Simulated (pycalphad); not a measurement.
An equivalent pycalphad script:

```python
from pycalphad import Database, equilibrium, calculate, variables as v
import numpy as np
db = Database('COST507.tdb')
comps = ['MG', 'LI', 'AL', 'VA']
phases = ['AL12MG17', 'AL2LI3', 'AL4LI9', 'ALLI', 'ALLIMG_TAU', 'ALMG_BETA', 'ALMG_EPS', 'ALMG_GAMMA', 'BCC_A2', 'FCC_A1', 'HCP_A3', 'LIQUID']
eq = equilibrium(db, comps, phases, {v.X('LI'): 0.0249, v.X('AL'): 0.0046, v.T: np.arange(1050, 349, -25), v.P: 101325, v.N: 1}, output=['HM', 'SM'])
```

Source of the numbers: pycalphad with the COST 507 light-alloy database (1999); pressure 1 atm. The data set is of 1999 and partly superseded. Amounts are mole fractions of atoms. Kinetics are ignored, which matters at the lower temperatures.

Results at three of the temperatures:

```
T = 950.00 K, P = 101325 Pa, N = 1 mol of atoms
G = -44604 J/mol, H = 26793 J/mol, S = 75.15 J/(mol K)  (SER reference)
chemical potentials (J/mol): Mg -43592, Li -76918, Al -83079
phase             fraction      x(Mg)      x(Li)      x(Al)
LIQUID              1.0000     0.9705     0.0249     0.0046
```

```
T = 575.00 K, P = 101325 Pa, N = 1 mol of atoms
G = -22143 J/mol, H = 7210 J/mol, S = 51.05 J/(mol K)  (SER reference)
chemical potentials (J/mol): Mg -21534, Li -43125, Al -36984
phase             fraction      x(Mg)      x(Li)      x(Al)
HCP_A3              1.0000     0.9705     0.0249     0.0046
```

```
T = 350.00 K, P = 101325 Pa, N = 1 mol of atoms
G = -12084 J/mol, H = 982 J/mol, S = 37.33 J/(mol K)  (SER reference)
chemical potentials (J/mol): Mg -11603, Li -27935, Al -27817
phase             fraction      x(Mg)      x(Li)      x(Al)
HCP_A3              0.9909     0.9793     0.0206   0.000131
ALLI                0.0091     0.0072     0.4998     0.4930
```

Changes of the phase set, refined by bisection:

```tsv
T (K)	phases above	phases below
915.2	liquid	hcp + liquid
907.3	hcp + liquid	hcp
465.3	hcp	ALLI + hcp
```

Database names, with the compositions (at.%) that they take in these runs: ALLI: Li 50 Al 49 Mg 1. HCP_A3 is hcp.
